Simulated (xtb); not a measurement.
B(AsH2)(H)(OMe) (CH6AsBO), SMILES COB[AsH2]. All values are semi-empirical tight-binding results from xtb (GFN2-xTB unless named), good for trends rather than for accurate numbers. Geometry optimised at GFN2-xTB. The structure was generated by enumeration, and PubChem lists no compound with its InChIKey, so it may never have been made. Other conformers were not sampled.

Optimised geometry:

```xyz
10

B      0.4783     0.5014    -0.5742
As    -0.1936    -0.0519     1.2523
H     -1.5390    -0.4770     0.7483
H     -0.7425     1.3127     1.5701
H      1.2191     1.4118    -0.7490
O      0.0813    -0.2657    -1.5792
C      0.4596    -0.1115    -2.9253
H      0.9734    -1.0189    -3.2510
H     -0.4407     0.0216    -3.5291
H      1.1201     0.7498    -3.0584
```

Computed properties:
| Property | Result |
|---|---|
| orbital gap | 4.28 eV |
| zero-point energy | 42.5 kcal/mol |
| G − E(el) at 298.15 K (modified RRHO) | 23.2 kcal/mol |
| static polarisability (D4 model) | 63.5 bohr³ |
| solvation energy, GFN2-xTB/ALPB(water) | -2.1 kcal/mol |
| solvation energy, GFN2-xTB/ALPB(acetonitrile) | -4.9 kcal/mol |

Problem. Give the atomic charges and the Wiberg bond orders between heavy atoms. (The exact figures need the calculation; the answer reports its results.)

Solution. charges (e) B1 0.31, As2 0.02, H3 -0.03, H4 -0.04, H5 -0.14, O6 -0.29, C7 0.03, H8 0.05, H9 0.05, H10 0.04. Bond orders B1–As2 0.99, B1–O6 1.33, O6–C7 0.97.
